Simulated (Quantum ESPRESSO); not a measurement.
Quadrupole interaction in Rb3ScI6

```
Rb3ScI6
1.0
    0.00000     6.36416     6.36416
    6.36416     0.00000     6.36416
    6.36416     6.36416     0.00000
Rb Sc I
3 1 6
Direct
  0.75000   0.75000   0.75000
  0.25000   0.25000   0.25000
  0.50000   0.50000   0.50000
  0.00000   0.00000   0.00000
  0.77280   0.22720   0.22720
  0.22720   0.77280   0.77280
  0.22720   0.77280   0.22720
  0.77280   0.22720   0.77280
  0.22720   0.22720   0.77280
  0.77280   0.77280   0.22720
```
The geometry is a computed Materials Project entry, not a measured one. It is Rb3ScI6 in Fm-3m; whether this form has been observed was not checked. Stability against distortions was not tested. The run has no spin polarisation.

Convention: |Vzz| is the largest principal value, η_Q = (Vxx − Vyy)/Vzz, |C_Q| = |eQVzz/h|. Cores are frozen. I had no test against all-electron runs. Spin–orbit coupling is left out, a limit on I.

Quadrupole moments taken as inputs (sizes, barn, from the tables of PySCF and pymatgen): ⁸⁵Rb 0.276, ⁴⁵Sc 0.22, ¹²⁷I 0.696.

Task: What do the calculations give at each independent site (field gradients by the PAW reconstruction of the field gradient on a scalar-relativistic PBE ground state (a modified build of Quantum ESPRESSO, JTH datasets), 20 Ha, k-mesh 3×3×3 through Γ)?

Result: 
```json
[
 {"site": "Rb1 (atoms 1, 2)", "site symmetry": "-43m", "Vzz (10²¹ V/m²)": "0", "η_Q": "–", "∣C_Q∣ (MHz)": "0 (⁸⁵Rb)"},
 {"site": "Rb2 (atom 3)", "site symmetry": "m-3m", "Vzz (10²¹ V/m²)": "0", "η_Q": "–", "∣C_Q∣ (MHz)": "0 (⁸⁵Rb)"},
 {"site": "Sc (atom 4)", "site symmetry": "m-3m", "Vzz (10²¹ V/m²)": "0", "η_Q": "–", "∣C_Q∣ (MHz)": "0 (⁴⁵Sc)"},
 {"site": "I (atoms 5, 6, 7, 8, 9, 10)", "site symmetry": "4mm", "Vzz (10²¹ V/m²)": "18.94", "η_Q": "0.00", "∣C_Q∣ (MHz)": "319 (¹²⁷I)"}
]
```
